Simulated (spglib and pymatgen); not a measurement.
LaBRh3 in Pm-3m

```cif
data_BLaRh3
_chemical_formula_sum 'La1 B1 Rh3'
_space_group_name_H-M_alt 'Pm-3m'
_space_group_IT_number 221
_space_group_name_Hall '-P 4 2 3'
_cell_length_a 4.26188
_cell_length_b 4.26188
_cell_length_c 4.26188
_cell_angle_alpha 90.000
_cell_angle_beta 90.000
_cell_angle_gamma 90.000
loop_
_atom_site_label
_atom_site_type_symbol
_atom_site_symmetry_multiplicity
_atom_site_Wyckoff_symbol
_atom_site_fract_x
_atom_site_fract_y
_atom_site_fract_z
_atom_site_occupancy
La1 La 1 a 0.00000 0.00000 0.00000 1
B1 B 1 b 0.50000 0.50000 0.50000 1
Rh1 Rh 3 c 0.00000 0.50000 0.50000 1
```

### Question
Decompose the zone-centre vibrations into irreducible representations and say which are IR or Raman active.

### Answer
Point group m-3m, 5 atoms in the primitive cell, 15 modes. Γ = 4T1u + T2u. Acoustic: T1u. IR active: 3T1u. Raman active: none. Silent: T2u. (Labels as in phonopy's character tables, standard setting.)

The structure is the DFT-relaxed one (GGA, GGA+U or r2SCAN) of Materials Project entry mp-3088. By spglib and pymatgen, symprec 0.01 Å.
